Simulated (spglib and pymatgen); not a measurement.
Simulated powder pattern, Fe Kα, λ = 1.93735 Å (kinematic, ideal powder, no thermal factors, no anomalous dispersion; the 14 strongest lines at most, above 1 %, up to 2θ = 90°):

```csv
2θ (°),I/Imax (%)
15.33,99
24.67,23
25.67,100
25.86,30
30.95,64
34.04,27
34.57,23
45.86,27
46.07,17
46.60,56
54.77,24
66.69,18
79.83,16
80.21,15
```

Q: To which candidate does the pattern belong?
A) Mg3Si4H2O12, P-1 (No. 2), a = 5.3283 Å, b = 5.3413 Å, c = 9.6234 Å, α = 79.82°, β = 84.10°, γ = 60.14°
B) Al2Si2H4O9, Cc (No. 9), a = 5.2306 Å, b = 9.0690 Å, c = 14.5325 Å, α = γ = 90.00°, β = 91.94°
C) Al2Si2H4O9, P1 (No. 1), a = 5.2130 Å, b = 7.4788 Å, c = 9.0515 Å, α = 88.21°, β = 89.73°, γ = 75.03°

A: B, Al2Si2H4O9, Cc (No. 9), a = 5.2306 Å, b = 9.0690 Å, c = 14.5325 Å, α = γ = 90.00°, β = 91.94°

Other candidates: Al2Si2H4O9, DFT-relaxed, Materials Project mp-541152; Mg3Si4H2O12, DFT-relaxed, Materials Project mp-696497.

Coordinates from mp-698132 of the Materials Project (computed, not measured). By spglib and pymatgen, symprec 0.01 Å.
